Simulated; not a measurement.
A relaxation of cell and atoms of MoS₂ (P6_3/mmc, 6 atoms in the cell) with the program.

Method of the run: PBE, PAW files (plane waves).

The change in words: atoms on their sites; basis.ecutwfc: 420 eV → 295 eV; relax: default → cell and atoms. Reference geometry:
```xyz
6
Lattice="1.5721 -2.7230 0.0000 1.5721 2.7230 0.0000 0.0000 0.0000 12.2385" Properties=species:S:1:pos:R:3 pbc="T T T"
Mo     1.5721     0.9077     3.1096
Mo     1.5721    -0.9077     9.1789
S      1.5721     0.9077    10.7576
S      1.5721    -0.9077     4.6384
S      1.5721    -0.9077     1.4809
S      1.5721     0.9077     7.6001
```

Reference input (self-consistent single point, DFT, PBE, plane waves, PAW files): basis.ecutwfc = 420 eV; kpoints.mp_grid.grid = 9 9 2; hamiltonian.xc = pbe; hamiltonian.pseudopotentials = {kind: paw} (the program's default PAW files); scf.occupations.method = fermi_dirac; scf.occupations.width = 0.01 eV. This run's input differs from it in these lines:

Input for the program:
```diff
@@ -6,10 +6,10 @@
   atoms:
-    - { symbol: Mo, position_ang: [1.572100, 0.907654, 3.109619] }
-    - { symbol: Mo, position_ang: [1.572100, -0.907654, 9.178875] }
-    - { symbol: S, position_ang: [1.572100, 0.907654, 10.757642] }
-    - { symbol: S, position_ang: [1.572100, -0.907654, 4.638392] }
-    - { symbol: S, position_ang: [1.572100, -0.907654, 1.480859] }
-    - { symbol: S, position_ang: [1.572100, 0.907654, 7.600109] }
+    - { symbol: Mo, position_ang: [1.572100, 0.907652, 3.059625] }
+    - { symbol: Mo, position_ang: [1.572100, -0.907652, 9.178875] }
+    - { symbol: S, position_ang: [1.572100, 0.907652, 10.757642] }
+    - { symbol: S, position_ang: [1.572100, -0.907652, 4.638392] }
+    - { symbol: S, position_ang: [1.572100, -0.907652, 1.480859] }
+    - { symbol: S, position_ang: [1.572100, 0.907652, 7.600109] }
 basis:
-  ecutwfc: 420.0 eV
+  ecutwfc: 295.0 eV
 kpoints:
@@ -21,2 +21,4 @@
   occupations: { method: fermi_dirac, width: 0.01 eV }
+relax:
+  cell: {}
 output:
```

The program printed (abridged):

```
   [... SCF lines of the steps left out ...]
relax step   1: F+E_penalty+E_count = -13525.36855964 eV  Δ(F+E_penalty+E_count) = +0.000e0 eV  max|allowed force component| = 1.702e-1 eV/Å  Δτ_max = 0.0000 Å  P = +3.379 GPa  Ω = 104.780 Å³  (8 SCF iters, dr2 threshold 1.00e-7 eV, accepted)
relax step   2: F+E_penalty+E_count = -13525.08790450 eV  Δ(F+E_penalty+E_count) = +2.807e-1 eV  max|allowed force component| = 5.797e-1 eV/Å  Δτ_max = 0.1378 Å  P = -2.843 GPa  Ω = 117.441 Å³  energy of the carried Pulay correction = -1.961e-1 eV  [...]
   [... lines left out ...]
relax step  43: F+E_penalty+E_count = -13525.51709878 eV  Δ(F+E_penalty+E_count) = +4.487e-3 eV  max|allowed force component| = 5.124e-4 eV/Å  Δτ_max = 0.0035 Å  P = +0.000 GPa  Ω = 127.010 Å³  energy of the carried Pulay correction = -4.552e-3 eV  [...]
relax step  44: F+E_penalty+E_count = -13525.52139134 eV  Δ(F+E_penalty+E_count) = -4.293e-3 eV  max|allowed force component| = 8.542e-4 eV/Å  Δτ_max = 0.0000 Å  P = +0.000 GPa  Ω = 127.010 Å³  stress off target by 4.13e-2 GPa  SCF on the basis [...]
basis re-selected at this cell: Δ(F+E_penalty+E_count) = -4.293e-3 eV, ΔP = -0.000 GPa vs the last step
the relaxation is at rest under the 24 symmetry operations that the run kept from its start: a minimum is not shown …
Stability not checked: this state was not tested for a lower state beside it, because too few of the mixer's solves of this state at the end of the SCF gave a …
Free energy (F): -13525.521391 eV
Internal energy: -13525.521391 eV  (E = F + TS)
   [... lines left out ...]
Fermi energy:    8.643015 eV
  cell:  # Å, volume = 127.0098 Å³
   [... lines left out ...]
    - { symbol: Mo, position: [0.6666666666666665, 0.3333333333333332, 0.75] }
    - { symbol: S, position: [0.3333333333333332, 0.6666666666666665, 0.8582683354592219] }
    - { symbol: S, position: [0.6666666666666665, 0.3333333333333332, 0.3582683354592216] }
    - { symbol: S, position: [0.6666666666666665, 0.3333333333333332, 0.14173166454077832] }
    - { symbol: S, position: [0.3333333333333332, 0.6666666666666665, 0.6417316645407783] }
```

The run converged. 

Summary of the result:
- Free energy E − TS (on the zero of these files) = -13525.5214 eV
- Top of the valence band (on the code's own zero) = 7.96 eV
- Gap on the k-point mesh = 1.39 eV
- Pressure = 0.00 GPa
- Final cell = a = b = 3.187 Å, c = 14.436 Å, α = β = 90.00°, γ = 120.00°
- Final volume per atom = 21.17 Å³
- Relaxation steps = 44

The starting cell has typed, rounded lattice constants, without a prior relaxation at this level. Its lattice was rescaled by up to half a per cent. The relaxation keeps the symmetry of its start, so its end need not be a minimum. The program's pressure includes its estimate of the finite-basis (Pulay) stress. Without the estimate this run gives -2.16 GPa. The cutoff lies below the one recommended for these files. One axis grew by 18 %: without a dispersion term the functional hardly binds the layers.

Cost on one core of a shared machine: roughly 80 s.
